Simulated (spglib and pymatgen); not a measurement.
Space group P-62m (No. 189); a = b = 8.341 Å, c = 4.189 Å, α = β = 90.00°, γ = 120.00°

```csv
atom,site,symmetry,x,y,z
Dy,3g,m2m,0.7669,0.7669,0.5000
Dy,3f,m2m,0.0000,0.6039,0.0000
Fe,1a,-62m,0.0000,0.0000,0.0000
Bi,2d,-6..,0.3333,0.6667,0.5000
```

Task: Describe the stacking of atomic layers parallel to (100) and the surface mesh of an ideal cut.

Result: Surface mesh 4.189 Å × 8.341 Å, angle 90.0°, area 34.94 Å². The stacking repeats (up to a lateral shift) every 7.224 Å. Layers (atoms within 0.1 Å grouped), per mesh:

```csv
layer,height (Å),atoms,gap to next (Å)
1,0.00,Dy,0.72
2,0.72,Bi,0.45
3,1.18,Dy,1.50
4,2.68,Dy,0.45
5,3.13,Bi,0.72
6,3.86,Dy,1.68
7,5.54,Dy2 Fe,1.68
```

The structure is the DFT-relaxed one (GGA, GGA+U or r2SCAN) of Materials Project entry mp-1205871. By spglib and pymatgen, symprec 0.01 Å.
